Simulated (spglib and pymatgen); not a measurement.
**TePd: one structure**

A powder of TePd is hexagonal.

Simulated powder pattern, Cu Kα, λ = 1.54184 Å (kinematic, ideal powder, no thermal factors, no anomalous dispersion; the 18 strongest lines at most, above 1 %, up to 2θ = 90°):

| 2θ (°) | I/Imax (%) |
|---|---|
| 24.58 | 15 |
| 29.16 | 92 |
| 40.10 | 100 |
| 43.27 | 74 |
| 50.39 | 1.9 |
| 53.03 | 17 |
| 54.23 | 16 |
| 60.45 | 28 |
| 65.02 | 7.1 |
| 68.55 | 1.4 |
| 70.62 | 1.2 |
| 70.76 | 14 |
| 71.78 | 6.8 |
| 77.22 | 27 |
| 79.37 | 12 |
| 81.34 | 23 |
| 87.66 | 8.3 |
| 89.61 | 4.0 |

Problem. What lattice and cell parameters give these lines?

Solution. Centring P, a = 4.182 Å, b = 4.182 Å, c = 5.738 Å, α = 90.00°, β = 90.00°, γ = 120.00°. Lines: 24.58° (1 0 -1 0), 29.16° (1 0 -1 1), 40.10° (1 0 -1 2), 43.27° (1 1 -2 0), 50.39° (2 0 -2 0), 53.03° (2 0 -2 1), 54.23° (1 0 -1 3), 60.45° (2 0 -2 2), 65.02° (0004), 68.55° (2 1 -3 0), 70.62° (1 0 -1 4), 70.76° (2 1 -3 1), 71.78° (2 0 -2 3), 77.22° (2 1 -3 2), 79.37° (3 0 -3 0), 81.34° (1 1 -2 4), 87.66° (2 1 -3 3), 89.61° (1 0 -1 5). The structure behind the pattern has space group P6₃/mmc (No. 194); the lines alone need not fix it.

Structure: Materials Project mp-564, relaxed with DFT. Worked out with spglib and pymatgen to 0.01 Å.
